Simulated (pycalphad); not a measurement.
An equivalent pycalphad script:

```python
from pycalphad import Database, equilibrium, calculate, variables as v
import numpy as np
db = Database('COST507.tdb')
comps = ['AL', 'TA', 'VA']
phases = ['AL3M_D022', 'AL3TA2_H', 'AL3TA2_L', 'BCC_A2', 'FCC_A1', 'LIQUID', 'SIGMA']
eq = equilibrium(db, comps, phases, {v.X('TA'): 0.618, v.T: np.arange(3050, 499, -50), v.P: 101325, v.N: 1}, output=['HM', 'SM'])
```

All values are pycalphad results on the COST 507 light-alloy database (1999) (1 atm), not direct measurements. No gas phase is included, though pure Al would boil below 2777 °C. The data set is of 1999 and partly superseded. Phase fractions are per mole of atoms. Diffusion is slow at the low end, where real alloys seldom reach equilibrium.

Results at three of the temperatures:

```
T = 2750.00 K, P = 101325 Pa, N = 1 mol of atoms
G = -227733 J/mol, H = 74758 J/mol, S = 110.00 J/(mol K)  (SER reference)
chemical potentials (J/mol): Al -236795, Ta -222131
phase             fraction      x(Al)      x(Ta)
LIQUID              1.0000     0.3820     0.6180
```

```
T = 2100.00 K, P = 101325 Pa, N = 1 mol of atoms
G = -159714 J/mol, H = 39933 J/mol, S = 95.07 J/(mol K)  (SER reference)
chemical potentials (J/mol): Al -165564, Ta -156098
phase             fraction      x(Al)      x(Ta)
LIQUID              0.5435     0.4465     0.5535
SIGMA               0.4565     0.3052     0.6948
```

```
T = 800.00 K, P = 101325 Pa, N = 1 mol of atoms
G = -59714 J/mol, H = -11943 J/mol, S = 59.71 J/(mol K)  (SER reference)
chemical potentials (J/mol): Al -66820, Ta -55322
phase             fraction      x(Al)      x(Ta)
SIGMA               1.0000     0.3820     0.6180
```

Changes of the phase set, refined by bisection:

```tsv
T (°C)	phases above	phases below
1961.0	liquid	liquid + SIGMA
1631.6	liquid + SIGMA	SIGMA
```

Database names, with the compositions (at.%) that they take in these runs: SIGMA: Ta 62-71 Al 29-38.
